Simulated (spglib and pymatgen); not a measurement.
# YbAgSn in P-6m2

Space group P-6m2 (No. 187); a = 4.8207 Å, b = 4.8207 Å, c = 10.8890 Å, α = 90.00°, β = 90.00°, γ = 120.00°

```tsv
atom	site	symmetry	x	y	z
Yb	1e	-6m2	0.6667	0.3333	0.0000
Yb	2i	3m.	0.6667	0.3333	0.3322
Ag	2g	3m.	0.0000	0.0000	0.1940
Ag	1d	-6m2	0.3333	0.6667	0.5000
Sn	2h	3m.	0.3333	0.6667	0.1454
Sn	1b	-6m2	0.0000	0.0000	0.5000
```

Problem. How many optical modes are there at Γ, of which symmetry, and which show in IR and Raman spectra?

Solution. Point group -6m2, 9 atoms in the primitive cell, 27 modes. Γ = 3A1' + 6E' + 6A2'' + 3E''. Acoustic: E' + A2''. IR active: 5E' + 5A2''. Raman active: 3A1' + 5E' + 3E''. Silent: none. (Labels as in phonopy's character tables, standard setting.)

The structure is the DFT-relaxed one (GGA, GGA+U or r2SCAN) of Materials Project entry mp-11069. Worked out with spglib and pymatgen to 0.01 Å.
